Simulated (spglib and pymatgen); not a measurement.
Lu2Ru2O7 in Fd-3m

Space group Fd-3m, origin choice 1 (No. 227); a = 10.090 Å, b = 10.090 Å, c = 10.090 Å, α = 90.00°, β = 90.00°, γ = 90.00°

```csv
atom,site,symmetry,x,y,z
Lu,16d,.-3m,0.6250,0.6250,0.6250
Ru,16c,.-3m,0.1250,0.1250,0.1250
O,48f,2.mm,0.0000,0.0000,0.2137
O,8b,-43m,0.5000,0.5000,0.5000
```

**Question.** Do the factor-group analysis of the Γ-point phonons.

**Answer.** Point group m-3m, 22 atoms in the primitive cell, 66 modes. Γ = A1g + Eg + 2T1g + 4T2g + 3A2u + 3Eu + 8T1u + 4T2u. Acoustic: T1u. IR active: 7T1u. Raman active: A1g + Eg + 4T2g. Silent: 2T1g + 3A2u + 3Eu + 4T2u. (Labels as in phonopy's character tables, standard setting.)

Coordinates from mp-557903 of the Materials Project (computed, not measured). By spglib and pymatgen, symprec 0.01 Å.
